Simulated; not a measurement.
The density of states at the Fermi level in a series of structures.

Cell A: a slab of composition Pt3, 3 atoms, hexagonal cell of 2.77 Å (6.7 Å²), symmetry P-3m1 within 0.02 Å, 4.7 Å thick under 16 Å of vacuum, in-plane vectors held at the given values, so it may be strained; planes from bottom to top: Pt × 3; a model cell; spin state with PBE: no moments, k-point mesh 19×19×1.
```
CELL_PARAMETERS angstrom
      2.77186     0.00000     0.00000
      1.38593     2.40050     0.00000
      0.00000     0.00000    20.52643
ATOMIC_POSITIONS crystal
  Pt 0.33333 0.33333 0.38567
  Pt 0.66667 0.66667 0.50000
  Pt 0.00000 0.00000 0.61433
```

Cell B: a slab of composition Pt4, 4 atoms, hexagonal cell of 2.77 Å (6.7 Å²), symmetry P-3m1 within 0.02 Å, 7.0 Å thick under 16 Å of vacuum, in-plane vectors held at the given values, so it may be strained; planes from bottom to top: Pt × 4; a model cell; spin state with PBE: no moments, k-point mesh 19×19×1.
```
CELL_PARAMETERS angstrom
      2.77186     0.00000     0.00000
      1.38593     2.40050     0.00000
      0.00000     0.00000    22.78964
ATOMIC_POSITIONS crystal
  Pt 0.00000 0.00000 0.34687
  Pt 0.33333 0.33333 0.44933
  Pt 0.66667 0.66667 0.55067
  Pt 0.00000 0.00000 0.65313
```

Computed with an electronic-structure code (plane waves, PAW), its PAW set soft_1, cutoff 420 eV, 500 eV for r2SCAN. The structures are at rest with PBE, within the held lattices; other levels are single points on them. Neutral cells; Fermi-Dirac smearing of at most 0.10 eV in the solids, energies taken to zero width. The lattices are those relaxed with PBE or held as stated, so at other levels the solids can be strained, which adds to the spread. Spin-orbit coupling is left out. No correction for cell size. A dispersion term ran beside these levels; it doesn't touch the electrons. Both spins, broadened by a Gaussian of 0.2 eV on the run's mesh.

Q: Predict the density of states at the Fermi level (states/eV per atom) of each cell with PBE.

A: 
```tsv
system	PBE
A	1.9
B	1.8
```

With PBE the value of A exceeds that of B by 0.1 states/eV per atom.

Q: And at the other levels?

A: 
```
cell  r2SCAN
----  ------
A        1.8
B        1.7
```

With r2SCAN the value of A exceeds that of B by 0.1 states/eV per atom.

The program is a quantum-chemistry and plane-wave code.
